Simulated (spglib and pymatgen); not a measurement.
Eu(GeRh)₂ structure problem

A powder of Eu(GeRh)₂ is tetragonal.

Simulated powder pattern, Cu Kα, λ = 1.54184 Å (kinematic, ideal powder, no thermal factors, no anomalous dispersion; the 18 strongest lines at most, above 1 %, up to 2θ = 90°):

```
2θ (°)  I/Imax (%)
------  ----------
16.70          6.2
33.22           63
33.77          9.9
34.83          100
43.45           55
46.03           15
48.10           19
55.77           28
56.14          8.7
61.10           22
63.13           18
66.81           14
71.04          6.1
73.23          6.2
74.17           21
81.59          5.2
87.08           15
89.16          7.7
```

Task: Index the lines and give the lattice centring and cell parameters.

Result: Centring I, a = b = 4.166 Å, c = 10.615 Å, α = β = γ = 90.00°. Lines: 16.70° (002), 33.22° (103), 33.77° (004), 34.83° (112), 43.45° (200), 46.03° (114), 48.10° (105), 55.77° (213), 56.14° (204), 61.10° (116), 63.13° (220), 66.81° (215), 71.04° (008), 73.23° (303), 74.17° (312), 81.59° (314), 87.08° (208), 89.16° (323). The structure behind the pattern has space group I4/mmm (No. 139); the lines alone need not fix it.

Structure: Materials Project mp-626981, relaxed with DFT. Analysis: spglib and pymatgen, 0.01 Å.
